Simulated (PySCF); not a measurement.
C3H6FNOSi (SMILES C[Si](C)(F)N=C=O), singlet, at a GFN2-xTB geometry; HF/STO-3G, polarisability run with PySCF.

Here is a job for PySCF.
```python
from pyscf import gto, scf
from pyscf.prop import polarizability

mol = gto.Mole()
mol.atom = '''
    C    -1.86216021    1.14048715    0.21873277
    Si   -0.63044113   -0.18550239   -0.32874018
    C    -0.98796506   -1.94899219    0.25177659
    F    -0.55825725   -0.18174860   -1.94084591
    N     0.97683443    0.27146045    0.09160771
    C     1.87756885    0.54725535    0.81410369
    O     2.79794512    0.82464973    1.45415786
    H    -1.58406841    2.11145074   -0.18194225
    H    -2.86453288    0.91583817   -0.13401303
    H    -1.90569619    1.23035429    1.29980750
    H    -0.95953342   -2.03180701    1.33389191
    H    -0.25407515   -2.64148906   -0.15129580
    H    -1.96766607   -2.28149921   -0.07866761
'''
mol.basis = 'sto-3g'
mol.verbose = 4
mol.build()

mf = scf.RHF(mol)
mf.kernel()
alpha = mf.Polarizability().polarizability()[2, 2]
print('alpha_zz =', alpha)
```

The log (banner, timings and long lists left out):

```
site-packages/pyscf/prop/efg/rhf.py:45: UserWarning: Module EFG is under testing
  warnings.warn('Module EFG is under testing')
site-packages/pyscf/prop/efg/dhf.py:30: UserWarning: Module EFG is under testing
  warnings.warn('Module EFG is under testing')
site-packages/pyscf/prop/zfs/uhf.py:40: UserWarning: Module ZFS is under testing
  warnings.warn('Module ZFS is under testing')
site-packages/pyscf/prop/gtensor/uhf.py:43: UserWarning: Module g-tensor is under testing
  warnings.warn('Module g-tensor is under testing')
site-packages/pyscf/prop/gtensor/uks.py:41: UserWarning: Module g-tensor is under testing
  warnings.warn('Module g-tensor is under testing')
site-packages/pyscf/prop/hfc/uks.py:35: UserWarning: Module HFC is under testing
  warnings.warn('Module HFC is under testing')
site-packages/pyscf/prop/magnetizability/rhf.py:39: UserWarning: Module magnetizability is under testing
  warnings.warn('Module magnetizability is under testing')
site-packages/pyscf/prop/magnetizability/uhf.py:37: UserWarning: Module magnetizability is under testing
  warnings.warn('Module magnetizability is under testing')
site-packages/pyscf/prop/magnetizability/rks.py:37: UserWarning: Module magnetizability is under testing
  warnings.warn('Module magnetizability is under testing')
site-packages/pyscf/prop/magnetizability/uks.py:39: UserWarning: Module magnetizability is under testing
  warnings.warn('Module magnetizability is under testing')
site-packages/pyscf/prop/polarizability/uhf.py:34: UserWarning: Module polarizability is under testing
  warnings.warn('Module polarizability is under testing')
site-packages/pyscf/prop/polarizability/rks.py:29: UserWarning: Module polarizability is under testing
  warnings.warn('Module polarizability is under testing')
site-packages/pyscf/prop/polarizability/uks.py:29: UserWarning: Module polarizability is under testing
  warnings.warn('Module polarizability is under testing')
PySCF version 2.14.0

[INPUT] verbose = 4
[INPUT] num. atoms = 13
[INPUT] num. electrons = 62
[INPUT] charge = 0
[INPUT] spin (= nelec alpha-beta = 2S) = 0
[INPUT] symmetry False subgroup None
[INPUT] Mole.unit = angstrom
[INPUT] Symbol           X                Y                Z      unit          X                Y                Z       unit  Magmom
[INPUT]  1 C     -1.862160210000   1.140487150000   0.218732770000 AA   -3.518972796963   2.155208362086   0.413345029767 Bohr   0.0
[INPUT]  2 Si    -0.630441130000  -0.185502390000  -0.328740180000 AA   -1.191361073361  -0.350548712552  -0.621228906340 Bohr   0.0
[INPUT]  3 C     -0.987965060000  -1.948992190000   0.251776590000 AA   -1.866983384039  -3.683061458016   0.475788799677 Bohr   0.0
[INPUT]  4 F     -0.558257250000  -0.181748600000  -1.940845910000 AA   -1.054953309553  -0.343455077523  -3.667667219882 Bohr   0.0
[INPUT]  5 N      0.976834430000   0.271460450000   0.091607710000 AA    1.845949541746   0.512985904151   0.173113482799 Bohr   0.0
[INPUT]  6 C      1.877568850000   0.547255350000   0.814103690000 AA    3.548090906515   1.034162731703   1.538433011098 Bohr   0.0
[INPUT]  7 O      2.797945120000   0.824649730000   1.454157860000 AA    5.287349988363   1.558362138397   2.747960097284 Bohr   0.0
[INPUT]  8 H     -1.584068410000   2.111450740000  -0.181942250000 AA   -2.993455457475   3.990063624110  -0.343821022987 Bohr   0.0
[INPUT]  9 H     -2.864532880000   0.915838170000  -0.134013030000 AA   -5.413182618012   1.730683315723  -0.253247923823 Bohr   0.0
[INPUT] 10 H     -1.905696190000   1.230354290000   1.299807500000 AA   -3.601243875727   2.325032644284   2.456280189656 Bohr   0.0
[INPUT] 11 H     -0.959533420000  -2.031807010000   1.333891910000 AA   -1.813255371167  -3.839558786871   2.520690389673 Bohr   0.0
[INPUT] 12 H     -0.254075150000  -2.641489060000  -0.151295800000 AA   -0.480132448558  -4.991690884435  -0.285907625797 Bohr   0.0
[INPUT] 13 H     -1.967666070000  -2.281499210000  -0.078667610000 AA   -3.718349976899  -4.311408660312  -0.148660237774 Bohr   0.0

nuclear repulsion = 360.180444884604
number of shells = 29
number of NR pGTOs = 135
number of NR cGTOs = 45
basis = sto-3g
ecp = {}

******** <class 'pyscf.scf.hf.RHF'> ********
method = RHF
initial guess = minao
damping factor = 0
level_shift factor = 0
DIIS = <class 'pyscf.scf.diis.CDIIS'>
diis_start_cycle = 1
diis_space = 8
diis_damp = 0
SCF conv_tol = 1e-09
SCF conv_tol_grad = None
SCF max_cycles = 50
direct_scf = True
direct_scf_tol = 1e-13
Set gradient conv threshold to 3.16228e-05
Initial guess from minao.
init E= -628.136629550879
  HOMO = -0.304812169706911  LUMO = 0.177191349730593  gap/eV = 13.11598
cycle= 1 E= -626.842938628877  delta_E= 1.29  |g|= 0.685  |ddm|= 4.63
  HOMO = -0.278245091971971  LUMO = 0.309612112152481  gap/eV = 15.99641
cycle= 2 E= -626.976116592963  delta_E= -0.133  |g|= 0.313  |ddm|= 1.21
  HOMO = -0.302692786436463  LUMO = 0.342148698828703  gap/eV = 17.54703
cycle= 3 E= -627.001459002855  delta_E= -0.0253  |g|= 0.0672  |ddm|= 0.392
  HOMO = -0.305174168613942  LUMO = 0.343481936079008  gap/eV = 17.65083
cycle= 4 E= -627.002835232999  delta_E= -0.00138  |g|= 0.0312  |ddm|= 0.116
  HOMO = -0.302899619210788  LUMO = 0.344319333284206  gap/eV = 17.61172
cycle= 5 E= -627.003181110621  delta_E= -0.000346  |g|= 0.00613  |ddm|= 0.0507
  HOMO = -0.303862922582268  LUMO = 0.343716711013411  gap/eV = 17.62154
cycle= 6 E= -627.003200611849  delta_E= -1.95e-05  |g|= 0.00125  |ddm|= 0.0136
  HOMO = -0.30387730104199  LUMO = 0.34374096331986  gap/eV = 17.62259
cycle= 7 E= -627.003202026669  delta_E= -1.41e-06  |g|= 0.00034  |ddm|= 0.00419
  HOMO = -0.303879503168095  LUMO = 0.343777243190023  gap/eV = 17.62364
cycle= 8 E= -627.003202187826  delta_E= -1.61e-07  |g|= 0.000189  |ddm|= 0.00113
  HOMO = -0.303887299756156  LUMO = 0.343791138582191  gap/eV = 17.62423
cycle= 9 E= -627.003202261444  delta_E= -7.36e-08  |g|= 5.35e-05  |ddm|= 0.00111
  HOMO = -0.303890731868024  LUMO = 0.343794232529027  gap/eV = 17.62441
cycle= 10 E= -627.003202266745  delta_E= -5.3e-09  |g|= 1.11e-05  |ddm|= 0.00034
  HOMO = -0.303890765369573  LUMO = 0.343794671790387  gap/eV = 17.62442
cycle= 11 E= -627.003202266875  delta_E= -1.3e-10  |g|= 2.7e-06  |ddm|= 4.93e-05
  HOMO = -0.303890806699589  LUMO = 0.343794781208768  gap/eV = 17.62442
Extra cycle  E= -627.00320226688  delta_E= -5.12e-12  |g|= 1.28e-06  |ddm|= 5.54e-06
converged SCF energy = -627.00320226688
Isotropic polarizability 31.3620891907
Polarizability anisotropy 12.5126364512
alpha_zz = 27.306931135447776
```
